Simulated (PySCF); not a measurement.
Gas-phase reaction: 4 GeH3Cl ⇌ 2 GeCl2 + 2 GeH3 + 3 H2

Method: PySCF energies (xtb for GFN2) plus ideal-gas RRHO corrections (1 bar). † marks an energy on the PBE0/def2-TZVP geometry and frequencies; other levels use their own. CCSD(T) freezes the core. 6-31G* has spherical d functions here. Open shells (unrestricted): GeH3 (multiplicity 2); the rest are closed-shell singlets. GFN2 has no spin-polarisation term. B3LYP is the form with VWN-RPA correlation. Ge: all electrons, no relativistic terms. GeH3: computed as isolated molecules; such fragments, hydroxides, amides, oligomers or adducts are transient or little studied in the gas. CCSD(T) isn't extrapolated to the basis-set limit; its ΔH°(298 K) is 399.8 kJ in def2-SVP and 407.2 kJ in def2-TZVPP. The harmonic model lacks anharmonicity and excited electronic states, which grow with temperature; levels with a mode under 35 cm⁻¹ are left out.

```tsv
level	ΔE electronic, kJ	ΔH°(298 K), kJ	ΔS°(298 K), J/K	ΔG°(1400 K), kJ
B3LYP/6-31G*	332	298	386	-260
BLYP/def2-TZVP†	283	248	386	-312
CCSD(T)/def2-SVP†	436	400	386	-159
CCSD(T)/def2-TZVPP†	443	407	386	-152
GFN2-xTB	311	268	388	-289
HF/def2-TZVP†	397	361	386	-198
M06-2X/def2-TZVP†	384	348	386	-211
PBE0/def2-QZVP†	410	374	386	-185
```
ΔH° is lowest at BLYP/def2-TZVP† and highest at CCSD(T)/def2-TZVPP†. No reference value is set beside these.
